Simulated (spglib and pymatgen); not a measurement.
Space group Pmmn, origin choice 1 (No. 59); a = 10.8948 Å, b = 18.3817 Å, c = 7.2705 Å, α = β = γ = 90.00°

| atom | site | symmetry | x | y | z |
|---|---|---|---|---|---|
| Ba | 4e | m.. | 0.0000 | 0.2844 | 0.5464 |
| Ba | 8g | 1 | 0.2249 | 0.3756 | 0.0483 |
| Ba | 2a | mm2 | 0.0000 | 0.0000 | 0.5904 |
| Al | 4e | m.. | 0.0000 | 0.1256 | 0.2408 |
| Al | 4f | .m. | 0.3239 | 0.0000 | 0.4394 |
| Sb | 8g | 1 | 0.2095 | 0.1297 | 0.4509 |
| Sb | 4e | m.. | 0.0000 | 0.2401 | 0.0229 |
| Sb | 2b | mm2 | 0.0000 | 0.5000 | 0.2928 |
| Sb | 2b | mm2 | 0.5000 | 0.0000 | 0.1688 |
| Sb | 2a | mm2 | 0.0000 | 0.0000 | 0.0499 |

Problem. Which lines does a powder of this crystal give with Cu Kα radiation (λ = 1.54184 Å)?

Solution. Simulated powder pattern, Cu Kα, λ = 1.54184 Å (kinematic, ideal powder, no thermal factors, no anomalous dispersion; the 30 strongest lines at most, above 1 %, up to 2θ = 90°):

| 2θ (°) | d (Å) | I/Imax (%) | hkl |
|---|---|---|---|
| 24.49 | 3.635 | 28 | (002) |
| 25.36 | 3.513 | 100 | (240) |
| 26.30 | 3.389 | 3.9 | (112) |
| 26.37 | 3.380 | 5.4 | (022) |
| 27.89 | 3.199 | 7.6 | (311) |
| 28.41 | 3.141 | 8.8 | (151) |
| 28.55 | 3.126 | 16 | (032) |
| 29.73 | 3.005 | 7.2 | (132) |
| 29.95 | 2.984 | 23 | (212) |
| 31.14 | 2.872 | 8.0 | (222) |
| 31.16 | 2.870 | 18 | (331) |
| 32.88 | 2.724 | 25 | (400) |
| 34.70 | 2.585 | 5.1 | (052) |
| 35.54 | 2.526 | 36 | (242)+(411) |
| 37.33 | 2.409 | 6.1 | (171) |
| 37.98 | 2.369 | 7.2 | (332) |
| 39.21 | 2.298 | 16 | (080) |
| 41.42 | 2.180 | 7.8 | (402) |
| 44.10 | 2.054 | 7.7 | (432) |
| 45.76 | 1.983 | 11 | (272) |
| 46.77 | 1.942 | 5.8 | (082) |
| 49.85 | 1.829 | 4.8 | (282)+(471) |
| 50.27 | 1.815 | 6.9 | (551) |
| 52.07 | 1.756 | 8.6 | (480) |
| 54.32 | 1.689 | 6.0 | (640) |
| 54.98 | 1.670 | 4.8 | (144) |
| 56.30 | 1.634 | 6.5 | (571) |
| 62.92 | 1.477 | 3.9 | (731) |
| 63.04 | 1.475 | 4.0 | (2 12 0) |
| 64.67 | 1.441 | 3.8 | (274)+(105) |

Coordinates from mp-1195461 of the Materials Project (computed, not measured). By spglib and pymatgen, symprec 0.01 Å.
